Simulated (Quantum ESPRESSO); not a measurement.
# Input and output of a self-consistent single point for CrAs (P6_3/mmc, 4 atoms in the cell) (Quantum ESPRESSO)

Method of the run: PBEsol, GBRV 1.5 ultrasoft (PBESOL) pseudopotentials (plane waves; Quantum ESPRESSO).

This input was run:

```fortran
&CONTROL
    calculation = 'scf'
    prefix = 'CrAs'
    outdir = './tmp/'
    pseudo_dir = './'
    verbosity = 'high'
    tprnfor = .true.
    tstress = .true.
/
&SYSTEM
    ibrav = 0
    nat = 4
    ntyp = 2
    ecutwfc = 50
    ecutrho = 400
    occupations = 'smearing'
    smearing = 'gauss'
    degauss = 0.0036749
    nspin = 2
    starting_magnetization(1) = 0.214
/
&ELECTRONS
    conv_thr = 1.0d-10
    mixing_beta = 0.4
/
ATOMIC_SPECIES
Cr    51.9961  cr_pbesol_v1.5.uspp.F.UPF
As    74.9216  as_pbesol_v1.uspp.F.UPF
ATOMIC_POSITIONS {crystal}
Cr    0.0000000000    0.0000000000    0.0000000000
Cr    0.0000000000    0.0000000000    0.5000000000
As    0.3333333333    0.6666666667    0.2500000000
As    0.6666666667    0.3333333333    0.7500000000
K_POINTS {automatic}
7 7 4  0 0 0
CELL_PARAMETERS {angstrom}
   3.6083790690     0.0000000000     0.0000000000
  -1.8041895345     3.1249479402     0.0000000000
   0.0000000000     0.0000000000     5.9322810000
```

Output (repeated stretches shortened):

```
     Message from routine setup:
     using ibrav=0 with symmetry is DISCOURAGED, use correct ibrav instead
     G-vector sticks info
     --------------------
     sticks:   dense  smooth     PW     G-vecs:    dense   smooth      PW
     Sum        1285     649    199                61079    21663    3429

     bravais-lattice index     =            0
     lattice parameter (alat)  =       6.8188  a.u.
     unit-cell volume          =     451.4122 (a.u.)^3
     number of atoms/cell      =            4
     number of atomic types    =            2
     number of electrons       =        38.00
     number of Kohn-Sham states=           23
     kinetic-energy cutoff     =      50.0000  Ry
     charge density cutoff     =     400.0000  Ry
     scf convergence threshold =      1.0E-10
     mixing beta               =       0.4000
     number of iterations used =            8  plain     mixing
     Exchange-correlation= SLA  PW   PSX  PSC
                           (   1   4  10   8   0   0   0)

     crystal axes: (cart. coord. in units of alat)
               a(1) = (   1.000000   0.000000   0.000000 )
               a(2) = (  -0.500000   0.866025   0.000000 )
               a(3) = (   0.000000   0.000000   1.644029 )

     reciprocal axes: (cart. coord. in units 2 pi/alat)
               b(1) = (  1.000000  0.577350 -0.000000 )
               b(2) = (  0.000000  1.154701  0.000000 )
               b(3) = (  0.000000 -0.000000  0.608262 )

     ./cr_pbesol_v1.5.uspp.F.UPF
     Pseudo is Ultrasoft + core correction, Zval = 14.0
     Using radial grid of  857 points,  6 beta functions with:
     Q(r) pseudized with  8 coefficients,  rinner =    0.950   0.950   0.950
                                                       0.950   0.950

     ./as_pbesol_v1.uspp.F.UPF
     Pseudo is Ultrasoft + core correction, Zval =  5.0
     Using radial grid of  875 points,  6 beta functions with:
   [... lines left out ...]
         3        As     tau(   3) = (  -0.0000000   0.5773503   0.4110073  )
         4        As     tau(   4) = (   0.5000000   0.2886751   1.2330220  )

   Crystallographic axes

     site n.     atom                  positions (cryst. coord.)
         1        Cr     tau(   1) = (  0.0000000  0.0000000  0.0000000  )
         2        Cr     tau(   2) = (  0.0000000  0.0000000  0.5000000  )
         3        As     tau(   3) = (  0.3333333  0.6666667  0.2500000  )
         4        As     tau(   4) = (  0.6666667  0.3333333  0.7500000  )

     number of k points=    24  Gaussian smearing, width (Ry)=  0.0037
                       cart. coord. in units 2pi/alat
        k(    1) = (   0.0000000   0.0000000   0.0000000), wk =   0.0051020
        k(    2) = (   0.0000000   0.0000000   0.1520654), wk =   0.0102041
        k(    3) = (   0.0000000   0.0000000  -0.3041308), wk =   0.0051020
   [... 21 lines left out ...]

     Dense  grid:    61079 G-vectors     FFT dimensions: (  45,  45,  72)

     Smooth grid:    21663 G-vectors     FFT dimensions: (  32,  32,  54)

     Initial potential from superposition of free atoms

     starting charge      35.9995, renormalised to      38.0000

     negative rho (up, down):  1.124E-03 7.240E-04
     Self-consistent Calculation

     iteration #  1     ecut=    50.00 Ry     beta= 0.40
     Davidson diagonalization with overlap

---- Real-time Memory Report at c_bands before calling an iterative solver
           243 MiB given to the printing process from OS
            96 MiB allocation reported by mallinfo(arena+hblkhd)
------------------
     ethr =  1.00E-02,  avg # of iterations =  4.3

     negative rho (up, down):  1.079E-03 1.297E-03

     total energy              =    -429.06645065 Ry
     estimated scf accuracy    <       4.34276925 Ry

     total magnetization       =     3.52 Bohr mag/cell
     absolute magnetization    =     3.68 Bohr mag/cell

     iteration #  2     ecut=    50.00 Ry     beta= 0.40
     Davidson diagonalization with overlap

---- Real-time Memory Report at c_bands before calling an iterative solver
           317 MiB given to the printing process from OS
           130 MiB allocation reported by mallinfo(arena+hblkhd)
------------------
     ethr =  1.00E-02,  avg # of iterations =  5.3

   [... lines left out ...]
------------------
     ethr =  5.31E-11,  avg # of iterations =  4.2

     negative rho (up, down):  0.000E+00 6.695E-03

     total energy              =    -430.77581303 Ry
     estimated scf accuracy    <          6.5E-10 Ry

     total magnetization       =     5.44 Bohr mag/cell
     absolute magnetization    =     6.22 Bohr mag/cell

     iteration # 17     ecut=    50.00 Ry     beta= 0.40
     Davidson diagonalization with overlap

---- Real-time Memory Report at c_bands before calling an iterative solver
           333 MiB given to the printing process from OS
           141 MiB allocation reported by mallinfo(arena+hblkhd)
------------------
     ethr =  1.70E-12,  avg # of iterations =  6.1

     negative rho (up, down):  0.000E+00 6.695E-03

     Magnetic moment per site  (integrated on atomic sphere of radius R)
     atom   1 (R=0.292)  charge= 12.2450  magn=  2.6491
     atom   2 (R=0.292)  charge= 12.2450  magn=  2.6491
     atom   3 (R=0.292)  charge=  3.0045  magn= -0.1545
     atom   4 (R=0.292)  charge=  3.0045  magn= -0.1545
     End of self-consistent calculation

 ------ SPIN UP ------------

          k = 0.0000 0.0000 0.0000 (  2743 PWs)   bands (ev):

   -61.1182 -61.1086 -32.6237 -32.5983 -32.5983 -32.5872 -32.5872 -32.5131
    -1.7162   0.5681   4.9254   7.9901   7.9901   8.7062   9.5227   9.5227
     9.7428   9.7428  10.6748  10.6748  11.9090  12.4783  12.4783

     occupation numbers
     1.0000   1.0000   1.0000   1.0000   1.0000   1.0000   1.0000   1.0000
     1.0000   1.0000   1.0000   1.0000   1.0000   1.0000   1.0000   1.0000
     1.0000   1.0000   1.0000   1.0000   0.0000   0.0000   0.0000

          k = 0.0000 0.0000 0.1521 (  2713 PWs)   bands (ev):

   -61.1168 -61.1100 -32.6076 -32.5967 -32.5967 -32.5888 -32.5888 -32.5294
    -1.4888   0.0398   5.7872   8.1772   8.1772   8.5876   9.3916   9.3916
     9.6344   9.6344  10.3427  10.3427  11.5397  11.5433  13.1754

     occupation numbers
     1.0000   1.0000   1.0000   1.0000   1.0000   1.0000   1.0000   1.0000
     1.0000   1.0000   1.0000   1.0000   1.0000   1.0000   1.0000   1.0000
     1.0000   1.0000   1.0000   1.0000   0.0050   0.0037   0.0000

   [... 22 blocks of this kind left out ...]

 ------ SPIN DOWN ----------

          k = 0.0000 0.0000 0.0000 (  2743 PWs)   bands (ev):

   -58.2023 -58.1914 -29.8976 -29.7705 -29.6681 -29.6681 -29.6548 -29.6548
    -1.6757   0.4558   5.4002   9.0295   9.0295  10.6691  11.9119  11.9119
    11.9799  11.9799  12.4114  12.4114  12.4182  13.3013  13.3013

     occupation numbers
     1.0000   1.0000   1.0000   1.0000   1.0000   1.0000   1.0000   1.0000
     1.0000   1.0000   1.0000   1.0000   1.0000   1.0000   0.0000   0.0000
     0.0000   0.0000   0.0000   0.0000   0.0000   0.0000   0.0000

          k = 0.0000 0.0000 0.1521 (  2713 PWs)   bands (ev):

   -58.2007 -58.1930 -29.8791 -29.7893 -29.6661 -29.6661 -29.6568 -29.6568
    -1.4563  -0.0152   6.2395   9.2453   9.2453  10.0082  10.8846  10.8846
    12.0623  12.0623  12.1719  12.8980  12.8980  13.8561  13.8562

     occupation numbers
     1.0000   1.0000   1.0000   1.0000   1.0000   1.0000   1.0000   1.0000
   [... lines left out ...]

   [... 22 blocks of this kind left out ...]

     the Fermi energy is    11.4486 ev

!    total energy              =    -430.77581304 Ry
     estimated scf accuracy    <          7.2E-11 Ry
     smearing contrib. (-TS)   =      -0.00025349 Ry
     internal energy E=F+TS    =    -430.77555955 Ry

     The total energy is F=E-TS. E is the sum of the following terms:
     one-electron contribution =    -199.53985468 Ry
     hartree contribution      =     114.75182789 Ry
     xc contribution           =    -107.31610763 Ry
     ewald contribution        =    -238.67142514 Ry

     total magnetization       =     5.44 Bohr mag/cell
     absolute magnetization    =     6.22 Bohr mag/cell

     convergence has been achieved in  17 iterations

     negative rho (up, down):  0.000E+00 6.695E-03

     Forces acting on atoms (cartesian axes, Ry/au):

     atom    1 type  1   force =    -0.00000000    0.00000000    0.00000000
   [... zero for the other atoms too ...]

     Total force =     0.000000     Total SCF correction =     0.000000

     negative rho (up, down):  0.000E+00 6.695E-03
          total   stress  (Ry/bohr**3)                   (kbar)     P=      -63.57
  -0.00030530  -0.00000000   0.00000000          -44.91       -0.00        0.00
  -0.00000000  -0.00030530   0.00000000           -0.00      -44.91        0.00
   0.00000000   0.00000000  -0.00068587            0.00        0.00     -100.89

   JOB DONE.
```

The run converged in 17 iterations.

The starting cell comes from a database of computed structures (which also holds hypothetical and non-ambient phases and stackings), without a prior relaxation at this level. Its lattice was rescaled by a random factor within 2.5 % of one. The magnetic order is the one reached from the typed start; others were not searched systematically. With a pressure of about -6 GPa the cell is away from its equilibrium volume at this level.

Cost on one core of a shared machine: roughly 90 s.
